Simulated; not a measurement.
Seven cases of bond dissociation energy with Al to Br (electronic energies, kcal/mol); geometries: B3LYP-D3(BJ)/def2-TZVP. The cases were drawn at random from those of this class that have a high level and all functionals, leaving out states under which another spin lies or may lie. Left out are anions, K, Ca, elements past Kr, ionisation of Li, Na and Mg, pi-pi* triplets of linear molecules and other triplets made from a closed-shell parent. Runs that doubt their state, and full CI more than 15 mEh from coupled cluster, are set aside; a case stays where another high level and all functionals remain. AFQMC serves as high level only in triple zeta or larger, with a steady walk, a bar under 0.8 kcal/mol and agreement with other high levels or trials where they ran; where none ran, an unstable determinant or (outside 3d species) a high T1 diagnostic also bars it, so strongly correlated cases are thinned. No case was kept or dropped by the size of a functional's miss. High levels with a bar over 0.5 kcal/mol are left out too, and the seventh case lies inside the range of the six. Affinities count positive where energy is released, gaps as the second state minus the first. r2SCAN is by the program in def2-TZVPD. High levels: P = CCSD(T)/CBS(cc-pV(Q+d)Z,cc-pV(5+d)Z) + [CCSDT(Q) - CCSD(T)]/cc-pV(D+d)Z + core + X2C; Q = CCSD(T)/CBS(cc-pV(Q+d)Z,cc-pV(5+d)Z) + [CCSDT(Q) - CCSD(T)]/cc-pV(Q+d)Z + [CCSDTQ - CCSDT(Q)]/cc-pV(D+d)Z + core + X2C; R = CCSD(T)/CBS(cc-pV(T+d)Z,cc-pV(Q+d)Z) + [CCSDT(Q) - CCSD(T)]/cc-pV(D+d)Z + core + X2C. Open shells are spin-unrestricted; no spin-orbit coupling. CBS(X,Y): correlation extrapolated as X^-3, Hartree-Fock from the larger set (Q,5: extrapolated as (X+1)exp(-9√X)). A bracket is a step between two methods taken in the basis named. Functionals run without relativity, which enters their misses. 'core' is core correlation in cc-pwCVTZ (1s frozen past Ne), 'X2C' scalar relativity in cc-pVTZ-DK, both at CCSD(T). Where a partner has so few electrons that a lower coupled-cluster level is exact, that level stands in.

| case | r2SCAN | level | high level |
|---|---|---|---|
| SiClF3 (chloro(trifluoro)silane, SMILES [Si](F)(F)(F)Cl) → SiF3 (SMILES F[Si](F)F, doublet) + Cl (doublet) | 116.5 | R | 121.1 |
| C2H4ClF (SMILES F[C@H](C)Cl) → CH3 (SMILES [CH3], doublet) + CHClF (SMILES F[CH]Cl, doublet) | 89.8 | R | 99.4 |
| BHSCl2 (dichloroborinothioic acid, SMILES SB(Cl)Cl) → BHSCl (SMILES S[B]Cl, doublet) + Cl (doublet) | 115.5 | R | 119.7 |
| C2H6S (ethanethiol, SMILES CCS) → C2H5 (SMILES C[CH2], doublet) + HS (SMILES [SH], doublet) | 72.3 | R | 78.9 |
| Cl2 (SMILES ClCl) → 2 Cl (doublet) | 59.5 | Q | 59.8 |
| CH2ClF (chloro(fluoro)methane, SMILES FCCl) → CHClF (SMILES Cl[CH]F, doublet) + H (doublet) | 99.7 | P | 106.2 |
| CH6Si (methylsilane, SMILES C[SiH3]) → CH5Si (SMILES [CH2][SiH3], doublet) + H (doublet) | 103.5 | R | withheld |

### Question
Fit a straight line from r2SCAN to the high level over the first six rows by least squares, predict the seventh, and compare with the calculation.

### Answer
Means: r2SCAN 92.22, high level 97.52. Sxx = 2660.69, Sxy = 2754.36, slope 1.0352, intercept +2.05 kcal/mol; residual standard deviation 3.4 kcal/mol. Seventh row: 1.0352·(103.5) +2.05 = 109.2 kcal/mol. The calculation gave 108.9 kcal/mol: the line differs from it by +0.3, r2SCAN itself by -5.4.
